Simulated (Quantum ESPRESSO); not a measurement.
# Habitual settings against a tight run: CrBrO (P1, 6 atoms in the cell)

Self-consistent single point.

```yaml
crystal:
  lattice:
    - [3.35268, 0.00000, 0.00000]
    - [0.00000, 3.94876, 0.00000]
    - [0.00000, 0.00000, 8.86927]
  atoms:
    - { symbol: Cr, position: [0.01302, 0.99867, 0.59484], spin: 3.0 }
    - { symbol: Cr, position: [0.49354, 0.49436, 0.40638], spin: 3.0 }
    - { symbol: Br, position: [0.00097, 0.50106, 0.19134] }
    - { symbol: Br, position: [0.49611, 0.00428, 0.80585] }
    - { symbol: O, position: [0.49592, 0.99491, 0.45756] }
    - { symbol: O, position: [0.00043, 0.50672, 0.54403] }
```
(The spins are starting values, not results.)

Method of the run: LDA (PW92)+U, PseudoDojo standard norm-conserving (LDA) pseudopotentials (plane waves; Quantum ESPRESSO 7.5).

Base settings: ecutwfc = 95 Ry; occupations = smearing; smearing = gauss; degauss = 0.00147 Ry; nspin = 2; potentials = {Cr: Cr.upf, Br: Br.upf, O: O.upf}; K_POINTS = automatic 4 3 2 0 0 0; HUBBARD = ortho-atomic; U Cr-3d 3.7 eV; conv_thr = 1e-11 Ry; mixing_beta = 0.4.

Tight run (finer mesh or higher cutoff; not a proven limit): ecutwfc: 95 Ry → 133 Ry; conv_thr: 1e-11 Ry → 7.3e-11 Ry; K_POINTS: automatic 4 3 2 0 0 0 → automatic 6 5 3 0 0 0. It gave top of the valence band (on the code's own zero) 4.84 eV; gap on the k-point mesh 0.91 eV; pressure -7.62 GPa; largest force (vector length) 0.806 eV/Å; size of the cell's spin moment 6.00 μB; site moments (μB, in the program's spheres or projections) Cr 2.58, Cr 2.59, Br -0.09, Br -0.08, O -0.10, O -0.10.

Quick runs, as changes from the base:
- A: the base itself
- B: ecutwfc: 95 Ry → 48 Ry; smearing: gauss → cold; degauss: 0.00147 Ry → 0.036749 Ry; conv_thr: 1e-11 Ry → 7.3e-05 Ry; K_POINTS: automatic 4 3 2 0 0 0 → automatic 2 2 2 0 0 0; potentials: PseudoDojo standard norm-conserving (PBESOL) [PBEsol+U]

† marks runs with another functional, U, potentials or spin treatment: their distance from the tight run is not a convergence error alone.

The count of work is k-points × plane waves × bands × iterations; it is no time. 

The starting cell comes from a database of computed structures (which also holds hypothetical and non-ambient phases and stackings), without a prior relaxation at this level. Its atoms were displaced at random from the sites of space group no. 59. The magnetic order is the one reached from the typed start; others were not searched systematically. With U or open f shells several self-consistent states can exist. In the base run, with a pressure of about -8 GPa the cell is away from its equilibrium volume at this level.

```tsv
run	largest miss in a force vector (eV/Å)	size of the net moment less tight (μB/atom)	count of work / tight
A	0.005	0.00	0.19
B†	0.933	-0.03	0.015
```

Left out of this page: 3 runs of the series outside the window shown, repeating another row's setting, or not comparable.
